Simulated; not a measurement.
Job for the program: R-CCSD(T)/aug-cc-pVDZ on CH4 (SMILES C) with ghost functions, monomers drawn apart or pushed together.

Input for the program:
```yaml
crystal:
  periodic: [false, false, false]
  atoms:
    - {symbol: C, position_ang: [0.55567136, 0.22367142, 6.76171781]}
    - {symbol: H, position_ang: [0.29732080, 1.25728228, 6.53342902]}
    - {symbol: H, position_ang: [1.10906573, 0.18658493, 7.69977421]}
    - {symbol: H, position_ang: [-0.35765732, -0.36296637, 6.85575251]}
    - {symbol: H, position_ang: [1.16412953, -0.18290041, 5.95533162]}
basis:
  gaussian:
    orbitals: aug-cc-pVDZ
    ghost_atoms:
      - {symbol: C, position_ang: [-1.51474278, -0.57553886, -0.86855350]}
      - {symbol: Se, position_ang: [-1.01596425, -0.37286850, 1.02522407]}
      - {symbol: N, position_ang: [0.71729308, -1.03897854, 1.04689667]}
      - {symbol: H, position_ang: [-1.48724855, -1.62447013, -1.15632559]}
      - {symbol: H, position_ang: [-2.53425606, -0.20074237, -0.96247107]}
      - {symbol: H, position_ang: [-0.85297505, 0.01490731, -1.49883026]}
      - {symbol: H, position_ang: [0.74078357, -2.01101562, 0.76441283]}
      - {symbol: H, position_ang: [1.32702353, -0.49583144, 0.44819257]}
magnetization: {spin_polarized: false}
correlation: {method: ccsd_t, electrons: outside_noble_gas}
scf: {lower_state_search: off}
```

The log:

```
WARN dft: RAYON_NUM_THREADS=1 ignored (pool sized by the plan → 1); use --threads N
Functional definition: HF
these checks for a lower state are left out or cut short: stability, starts, cluster_reference, orbital_swaps, neighbouring_geometries, increment
integrals: 0.64 GiB planned
1445 factors; integrals over basis functions are off by at most 1.2e-3 eV
mean field: 0.36 GiB planned
mean field evaluation 1: about -1092.4797 eV, gradient 2.4e1 eV
mean field evaluation 2: about -1092.4796 eV, gradient 2.4e1 eV
mean field evaluation 4: about -1093.8762 eV, gradient 1.5e0 eV
mean field evaluation 8: about -1093.8879 eV, gradient 1.9e-4 eV
mean field -1093.88786454 eV, -40.1996375580 hartree, gradient 9.2e-7 eV, S^2 0.000000; 0 other end points of the search recorded, 0 dependent functions left out
1 core orbitals not correlated
reference -1093.88786454 eV, -40.1996375580 hartree; 4, 4 occupied and 181, 181 virtual orbitals, 1445 factors
second order -4.57045736 eV of doubles, -0.00000000 eV of singles
coupled cluster: 0.96 GiB planned
cycle   1  -5.04485222 eV  change   -4.7e-1 eV  update   4.2e-2
cycle   2  -5.19465426 eV  change   -1.5e-1 eV  update   1.3e-2
cycle   3  -5.20558295 eV  change   -1.1e-2 eV  update   3.0e-3
cycle   4  -5.20583359 eV  change   -2.5e-4 eV  update   7.9e-4
cycle   5  -5.20582280 eV  change    1.1e-5 eV  update   1.9e-4
cycle   6  -5.20585867 eV  change   -3.6e-5 eV  update   5.4e-5
cycle   7  -5.20587519 eV  change   -1.7e-5 eV  update   1.1e-5
cycle   8  -5.20587808 eV  change   -2.9e-6 eV  update   3.0e-6
perturbative correction -0.12239866 eV, -0.0044980677 hartree
Total energy: -1099.21614128 eV, -40.3954481165 hartree
Checks for a lower state left out: stability, starts, cluster_reference, orbital_swaps, neighbouring_geometries, increment
```

The run converged.

Cost: very roughly 2.1 core-minutes.
